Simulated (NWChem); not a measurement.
|  | SMILES | formula | geometry optimised at |
|---|---|---|---|
| A | C#CCCO | C4H6O | B3LYP/6-31G* (spherical d) |
| B | C1OCC=C1 | C4H6O | B3LYP/6-31G* (spherical d) |
| C | F/C(Cl)=C\[SiH3] | C2H4ClFSi | B3LYP/6-31G* (spherical d) |
| D | C1C(OC1)=C | C4H6O | B3LYP/6-31G* (spherical d) |

Question: Rank by dipole moment, lowest first, as NWChem gives it at M06-2X/def2-TZVP. Flexible species stand in one conformer each, which need not be the lowest.

Answer: C (1.19 D), B (1.67 D), A (1.98 D), D (2.27 D)
